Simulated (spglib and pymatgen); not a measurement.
```cif
data_Na4P4S12
_chemical_formula_sum 'Na4 P4 S12'
_space_group_name_H-M_alt 'P21/m'
_space_group_IT_number 11
_space_group_name_Hall '-P 2yb'
_cell_length_a 6.73970
_cell_length_b 7.89050
_cell_length_c 9.13262
_cell_angle_alpha 90.000
_cell_angle_beta 90.219
_cell_angle_gamma 90.000
loop_
_space_group_symop_operation_xyz
  'x, y, z'
  '-x, -y, -z'
  '-x, y+1/2, -z'
  'x, -y+1/2, z'
loop_
_atom_site_label
_atom_site_type_symbol
_atom_site_symmetry_multiplicity
_atom_site_Wyckoff_symbol
_atom_site_fract_x
_atom_site_fract_y
_atom_site_fract_z
_atom_site_occupancy
Na1 Na 4 f 0.71310 0.01360 0.29070 1
P1 P 2 e 0.21260 0.25000 0.38770 1
P2 P 2 e 0.32300 0.25000 0.07660 1
S1 S 4 f 0.23460 0.05150 0.22830 1
S2 S 2 e 0.61730 0.25000 0.04890 1
S3 S 2 e 0.45020 0.25000 0.52030 1
S4 S 2 e 0.14500 0.25000 0.90360 1
S5 S 2 e 0.05120 0.75000 0.51370 1
```

Task: List the strongest reflections for Ag Kα radiation (λ = 0.560885 Å).

Result: Simulated powder pattern, Ag Kα, λ = 0.560885 Å (kinematic, ideal powder, no thermal factors, no anomalous dispersion; the 30 strongest lines at most, above 1 %, up to 2θ = 30°):

```tsv
2θ (°)	I/Imax (%)	hkl
5.38	30	(011)
5.94	13	(101)
6.27	54	(110)
8.15	20	(020)
9.42	10	(-1 1 2)
9.45	15	(112)+(120)
9.55	16	(200)
10.19	6.7	(201)
10.78	100	(022)
10.96	25	(-2 1 1)
11.78	17	(-1 2 2)
11.90	29	(202)
12.57	13	(220)
13.04	11	(-2 2 1)
14.24	5.8	(-2 0 3)
14.40	7.3	(-2 2 2)
14.92	16	(-1 3 2)+(310)
15.47	12	(114)
15.95	7.4	(231)
16.20	7.2	(033)
16.35	21	(040)
18.82	8.5	(-2 3 3)
18.91	5.7	(-2 2 4)
18.97	15	(224)+(240)
19.34	12	(134)
19.93	6.3	(411)
20.17	7.4	(-3 3 2)
20.26	6.7	(242)
21.17	7.2	(421)
22.91	6.0	(-2 5 1)
```

The structure is the DFT-relaxed one (GGA, GGA+U or r2SCAN) of Materials Project entry mp-1189520. Worked out with spglib and pymatgen to 0.01 Å.
